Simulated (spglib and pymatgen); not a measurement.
Space group R3c, hexagonal axes (No. 161); a = b = 8.6648 Å, c = 12.3765 Å, α = β = 90.00°, γ = 120.00°

```
atom  site  symmetry       x       y       z
----  ----  --------  ------  ------  ------
Na     18b         1  0.3612  0.0260  0.2326
V       6a        3.  0.0000  0.0000  0.1816
S       6a        3.  0.0000  0.0000  0.4999
O      18b         1  0.1911  0.1877  0.2250
```

### Question
List the strongest reflections for Cu Kα radiation (λ = 1.54184 Å).

### Answer
Simulated powder pattern, Cu Kα, λ = 1.54184 Å (kinematic, ideal powder, no thermal factors, no anomalous dispersion; the 30 strongest lines at most, above 1 %, up to 2θ = 90°):

| 2θ (°) | I/Imax (%) | hkl |
|---|---|---|
| 18.59 | 69 | (0 1 -1 2) |
| 20.50 | 60 | (1 1 -2 0) |
| 27.81 | 26 | (2 0 -2 2) |
| 29.91 | 31 | (1 1 -2 3) |
| 31.27 | 55 | (1 0 -1 4) |
| 32.38 | 31 | (2 1 -3 1) |
| 34.80 | 19 | (1 2 -3 2) |
| 35.90 | 100 | (3 0 -3 0) |
| 37.68 | 11 | (0 2 -2 4) |
| 43.27 | 8.6 | (2 1 -3 4) |
| 43.89 | 12 | (0006) |
| 47.40 | 39 | (2 2 -4 3) |
| 48.83 | 9.0 | (1 2 -3 5) |
| 48.90 | 44 | (1 1 -2 6) |
| 53.03 | 9.0 | (1 3 -4 4) |
| 55.40 | 8.2 | (2 3 -5 2) |
| 56.17 | 14 | (4 1 -5 0) |
| 57.45 | 7.3 | (4 0 -4 4) |
| 57.95 | 9.8 | (3 0 -3 6)+(0 3 -3 6) |
| 60.86 | 9.3 | (4 1 -5 3)+(1 4 -5 3) |
| 61.66 | 4.5 | (3 2 -5 4) |
| 62.14 | 24 | (2 2 -4 6) |
| 63.82 | 6.3 | (5 0 -5 2) |
| 64.53 | 12 | (3 3 -6 0) |
| 69.63 | 6.2 | (0 5 -5 4) |
| 71.66 | 5.8 | (1 5 -6 2) |
| 73.90 | 17 | (1 4 -5 6)+(4 1 -5 6) |
| 76.11 | 13 | (6 0 -6 0) |
| 77.21 | 6.2 | (5 1 -6 4) |
| 83.22 | 4.9 | (2 2 -4 9) |

The structure is the DFT-relaxed one (GGA, GGA+U or r2SCAN) of Materials Project entry mp-559500. Analysis: spglib and pymatgen, 0.01 Å.
